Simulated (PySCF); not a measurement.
Gas-phase reaction: S₆ + 6 H₂ ⇌ 6 H₂S

Energies from PySCF, thermal terms from the rigid-rotor harmonic-oscillator model, ideal gas at 1 bar. † marks an energy on the PBE0/def2-TZVP geometry and frequencies; other levels use their own. MP2 freezes the core. 6-31G* has spherical d functions here. All species are closed-shell singlets. B3LYP is the form with VWN-RPA correlation. MP2 isn't extrapolated to the basis-set limit; its ΔH°(298 K) is -391.7 kJ in def2-SVP and -235.2 kJ in def2-TZVPP. The harmonic model lacks anharmonicity and excited electronic states, which grow with temperature; levels with a mode under 35 cm⁻¹ are left out.

ΔH° and ΔS° at 298 K: B3LYP/6-31G* -255 kJ, 93 J/K; BLYP/def2-TZVP† -203 kJ, 99 J/K; HF/def2-TZVP† -426 kJ, 99 J/K; MP2/def2-SVP† -392 kJ, 99 J/K; MP2/def2-TZVPP† -235 kJ, 99 J/K.

### Question
With the heat capacities included, give log10 K (1 bar) at 1000, 1200, 1600, 1800, 2500 K from B3LYP/6-31G*, BLYP/def2-TZVP†, HF/def2-TZVP†, MP2/def2-SVP†, MP2/def2-TZVPP†.

### Answer
| T (K) | B3LYP/6-31G* | BLYP/def2-TZVP† | HF/def2-TZVP† | MP2/def2-SVP† | MP2/def2-TZVPP† |
|---|---|---|---|---|---|
| 1000 | 16.1 | 13.8 | 25.4 | 23.6 | 15.5 |
| 1200 | 13.5 | 11.6 | 21.3 | 19.8 | 13.0 |
| 1600 | 10.1 | 8.8 | 16.0 | 14.9 | 9.8 |
| 1800 | 8.9 | 7.8 | 14.3 | 13.3 | 8.7 |
| 2500 | 6.3 | 5.6 | 10.3 | 9.6 | 6.3 |
